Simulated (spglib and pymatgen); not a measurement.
```cif
data_In2Pd4Tb4
_chemical_formula_sum 'Tb4 In2 Pd4'
_space_group_name_H-M_alt 'P4/mbm'
_space_group_IT_number 127
_space_group_name_Hall '-P 4 2ab'
_cell_length_a 7.75541
_cell_length_b 7.75541
_cell_length_c 3.66643
_cell_angle_alpha 90.000
_cell_angle_beta 90.000
_cell_angle_gamma 90.000
loop_
_atom_site_label
_atom_site_type_symbol
_atom_site_symmetry_multiplicity
_atom_site_Wyckoff_symbol
_atom_site_fract_x
_atom_site_fract_y
_atom_site_fract_z
_atom_site_occupancy
Tb1 Tb 4 h 0.17375 0.32625 0.50000 1
In1 In 2 a 0.00000 0.00000 0.00000 1
Pd1 Pd 4 g 0.37240 0.12760 0.00000 1
```

### Question
Decompose the zone-centre vibrations into irreducible representations and say which are IR or Raman active.

### Answer
Point group 4/mmm, 10 atoms in the primitive cell, 30 modes. Γ = 2A1g + 2A2g + 2B1g + 2B2g + 2Eg + A1u + 3A2u + 2B1u + 6Eu. Acoustic: A2u + Eu. IR active: 2A2u + 5Eu. Raman active: 2A1g + 2B1g + 2B2g + 2Eg. Silent: 2A2g + A1u + 2B1u. (Labels as in phonopy's character tables, standard setting.)

Structure: Materials Project mp-21052, relaxed with DFT. Analysis: spglib and pymatgen, 0.01 Å.
